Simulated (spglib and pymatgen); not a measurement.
# Na3TmCl6 structure problem

Space group Fm-3m (No. 225); a = 10.5556 Å, b = 10.5556 Å, c = 10.5556 Å, α = 90.00°, β = 90.00°, γ = 90.00°

```tsv
atom	site	symmetry	x	y	z
Na	8c	-43m	0.2500	0.2500	0.2500
Na	4b	m-3m	0.5000	0.5000	0.5000
Tm	4a	m-3m	0.0000	0.0000	0.0000
Cl	24e	4m.m	0.0000	0.0000	0.2446
```

### Question
Compute the powder pattern for Cu Kα radiation (λ = 1.54184 Å).

### Answer
Simulated powder pattern, Cu Kα, λ = 1.54184 Å (kinematic, ideal powder, no thermal factors, no anomalous dispersion; the 30 strongest lines at most, above 1 %, up to 2θ = 90°):

```json
[
 {"2θ (°)": "14.53", "d (Å)": "6.094", "I/Imax (%)": "84", "hkl": "(111)"},
 {"2θ (°)": "16.80", "d (Å)": "5.278", "I/Imax (%)": "100", "hkl": "(200)"},
 {"2θ (°)": "23.84", "d (Å)": "3.732", "I/Imax (%)": "51", "hkl": "(220)"},
 {"2θ (°)": "28.04", "d (Å)": "3.183", "I/Imax (%)": "49", "hkl": "(311)"},
 {"2θ (°)": "29.31", "d (Å)": "3.047", "I/Imax (%)": "4.0", "hkl": "(222)"},
 {"2θ (°)": "33.97", "d (Å)": "2.639", "I/Imax (%)": "77", "hkl": "(400)"},
 {"2θ (°)": "37.13", "d (Å)": "2.422", "I/Imax (%)": "21", "hkl": "(331)"},
 {"2θ (°)": "38.13", "d (Å)": "2.360", "I/Imax (%)": "50", "hkl": "(420)"},
 {"2θ (°)": "41.93", "d (Å)": "2.155", "I/Imax (%)": "25", "hkl": "(422)"},
 {"2θ (°)": "44.61", "d (Å)": "2.031", "I/Imax (%)": "22", "hkl": "(511)+(333)"},
 {"2θ (°)": "48.81", "d (Å)": "1.866", "I/Imax (%)": "51", "hkl": "(440)"},
 {"2θ (°)": "51.20", "d (Å)": "1.784", "I/Imax (%)": "22", "hkl": "(531)"},
 {"2θ (°)": "51.98", "d (Å)": "1.759", "I/Imax (%)": "25", "hkl": "(442)+(600)"},
 {"2θ (°)": "55.02", "d (Å)": "1.669", "I/Imax (%)": "12", "hkl": "(620)"},
 {"2θ (°)": "57.23", "d (Å)": "1.610", "I/Imax (%)": "7.1", "hkl": "(533)"},
 {"2θ (°)": "60.80", "d (Å)": "1.524", "I/Imax (%)": "17", "hkl": "(444)"},
 {"2θ (°)": "62.88", "d (Å)": "1.478", "I/Imax (%)": "12", "hkl": "(551)+(711)"},
 {"2θ (°)": "63.56", "d (Å)": "1.464", "I/Imax (%)": "11", "hkl": "(640)"},
 {"2θ (°)": "66.26", "d (Å)": "1.411", "I/Imax (%)": "13", "hkl": "(642)"},
 {"2θ (°)": "68.25", "d (Å)": "1.374", "I/Imax (%)": "12", "hkl": "(731)+(553)"},
 {"2θ (°)": "71.50", "d (Å)": "1.319", "I/Imax (%)": "7.6", "hkl": "(800)"},
 {"2θ (°)": "73.43", "d (Å)": "1.290", "I/Imax (%)": "2.4", "hkl": "(733)"},
 {"2θ (°)": "74.06", "d (Å)": "1.280", "I/Imax (%)": "14", "hkl": "(644)+(820)"},
 {"2θ (°)": "76.59", "d (Å)": "1.244", "I/Imax (%)": "6.2", "hkl": "(822)+(660)"},
 {"2θ (°)": "78.47", "d (Å)": "1.219", "I/Imax (%)": "7.4", "hkl": "(751)+(555)"},
 {"2θ (°)": "81.57", "d (Å)": "1.180", "I/Imax (%)": "21", "hkl": "(840)"},
 {"2θ (°)": "83.42", "d (Å)": "1.159", "I/Imax (%)": "8.1", "hkl": "(753)+(911)"},
 {"2θ (°)": "84.04", "d (Å)": "1.152", "I/Imax (%)": "10", "hkl": "(842)"},
 {"2θ (°)": "86.49", "d (Å)": "1.125", "I/Imax (%)": "3.1", "hkl": "(664)"},
 {"2θ (°)": "88.33", "d (Å)": "1.107", "I/Imax (%)": "5.7", "hkl": "(931)"}
]
```

Structure: Materials Project mp-1111504, relaxed with DFT. Worked out with spglib and pymatgen to 0.01 Å.
